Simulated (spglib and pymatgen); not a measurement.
Film: MnB, Pnma (No. 62), a = 5.4805 Å, b = 2.9582 Å, c = 4.1080 Å, α = β = γ = 90.00°.

Substrate: Cu, Fm-3m (No. 225), a = b = c = 3.5774 Å, α = β = γ = 90.00°; face (001).

### Question
Find a small coincidence cell for low-index faces of MnB on Cu (001), and its misfit.

### Answer
One answer among several that fit: lattice matching after Zur and McGill, cells up to 250 Å², about 3 % in length and 1 % in angle, strain as put on the film; geometry alone, chemistry at the interface ignored.

```json
[
 {"film face": "(100)", "film meshes": "8", "substrate meshes": "15", "area (Å²)": "96.0", "side 1 (Å)": "8.00", "side 2 (Å)": "12.65", "angle (°)": "71.6", "strain 1 (%)": "-2.6", "strain 2 (%)": "+1.0"},
 {"film face": "(010)", "film meshes": "6", "substrate meshes": "20", "area (Å²)": "128.0", "side 1 (Å)": "8.00", "side 2 (Å)": "16.00", "angle (°)": "90.0", "strain 1 (%)": "-2.6", "strain 2 (%)": "-2.7"},
 {"film face": "(001)", "film meshes": "9", "substrate meshes": "22", "area (Å²)": "140.8", "side 1 (Å)": "8.00", "side 2 (Å)": "17.89", "angle (°)": "79.7", "strain 1 (%)": "-0.8", "strain 2 (%)": "-2.8"},
 {"film face": "(110)", "film meshes": "6", "substrate meshes": "25", "area (Å²)": "160.0", "side 1 (Å)": "12.65", "side 2 (Å)": "12.65", "angle (°)": "90.0", "strain 1 (%)": "+2.6", "strain 2 (%)": "+1.5"}
]
```

Cu: Coordinates from mp-30 of the Materials Project (computed, not measured).

Coordinates from mp-8365 of the Materials Project (computed, not measured). By spglib and pymatgen, symprec 0.01 Å.
